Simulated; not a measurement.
Input file for the program: R-SVWN5/def2-TZVPP on C3H6O (SMILES OC1CC1).

Input for the program:
```yaml
crystal:
  periodic: [false, false, false]
  atoms:
    - {symbol: O, position_ang: [1.74203907, -0.39260175, -0.28392628]}
    - {symbol: C, position_ang: [0.55905160, -0.20427565, 0.44523970]}
    - {symbol: C, position_ang: [-0.77952762, -0.58206567, -0.10417620]}
    - {symbol: C, position_ang: [-0.41561690, 0.87887778, 0.10887632]}
    - {symbol: H, position_ang: [1.57248352, -0.21362590, -1.21508896]}
    - {symbol: H, position_ang: [0.75238715, -0.40481494, 1.49013223]}
    - {symbol: H, position_ang: [-0.81501383, -0.93753481, -1.12673751]}
    - {symbol: H, position_ang: [-1.50785717, -1.04192721, 0.55056467]}
    - {symbol: H, position_ang: [-0.21500531, 1.47130367, -0.77545641]}
    - {symbol: H, position_ang: [-0.89294052, 1.42666447, 0.91057246]}
basis:
  gaussian:
    orbitals: def2-TZVPP
hamiltonian:
  xc: {name: SVWN5}
scf: {lower_state_search: off}
```

Program output:

```
WARN dft: RAYON_NUM_THREADS=1 ignored (pool sized by the plan → 1); use --threads N
Functional definition: SVWN5
these checks for a lower state are left out or cut short: stability, starts, cluster_reference, orbital_swaps, neighbouring_geometries, increment
integrals: 0.09 GiB planned
1045 factors; their error is unknown
mean field: 0.86 GiB planned
mean field evaluation 1: about -5198.8530 eV, gradient 7.8e1 eV
mean field evaluation 2: about -5173.2818 eV, gradient 1.3e2 eV
mean field evaluation 4: about -5212.0700 eV, gradient 1.1e1 eV
mean field evaluation 8: about -5212.3071 eV, gradient 2.0e-1 eV
mean field evaluation 16: about -5212.2743 eV, gradient 8.9e-5 eV
mean field -5212.27431986 eV, -191.5475482484 hartree, gradient 4.0e-6 eV, S^2 0.000000; 0 other end points of the search recorded, 0 dependent functions left out
reference -5212.27435386 eV, -191.5475494978 hartree; 16, 16 occupied and 192, 192 virtual orbitals, 1045 factors
Total energy: -5212.27435386 eV, -191.5475494978 hartree
Checks for a lower state left out: stability, starts, cluster_reference, orbital_swaps, neighbouring_geometries, increment
```

The run converged.

Cost: roughly 1.0 core-seconds.
